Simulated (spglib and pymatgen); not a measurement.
Simulated powder pattern, Fe Kα, λ = 1.93735 Å (kinematic, ideal powder, no thermal factors, no anomalous dispersion; the 14 strongest lines at most, above 1 %, up to 2θ = 90°):

| 2θ (°) | I/Imax (%) |
|---|---|
| 19.01 | 1.2 |
| 36.86 | 1.5 |
| 38.57 | 100 |
| 44.83 | 37 |
| 65.27 | 44 |
| 78.45 | 44 |
| 82.67 | 11 |

Which structure gives this pattern?
A) Tm2Pt2O7, Fd-3m, origin choice 1 (No. 227), a = b = c = 10.0906 Å, α = β = γ = 90.00°
B) Ho2Pt2O7, Fd-3m, origin choice 1 (No. 227), a = b = c = 10.1614 Å, α = β = γ = 90.00°
C) La2Pt2O7, Fd-3m, origin choice 1 (No. 227), a = b = c = 10.5435 Å, α = β = γ = 90.00°
D) Ho5(In2Pt)2, Pbam (No. 55), a = 8.0380 Å, b = 18.0954 Å, c = 3.6093 Å, α = β = γ = 90.00°

B, Ho2Pt2O7, Fd-3m, origin choice 1 (No. 227), a = b = c = 10.1614 Å, α = β = γ = 90.00°

Other candidates: Ho5(In2Pt)2, DFT-relaxed, Materials Project mp-1212246; La2Pt2O7, DFT-relaxed, Materials Project mp-755026; Tm2Pt2O7, DFT-relaxed, Materials Project mp-1101257.

The structure is the DFT-relaxed one (GGA, GGA+U or r2SCAN) of Materials Project entry mp-755635. Worked out with spglib and pymatgen to 0.01 Å.
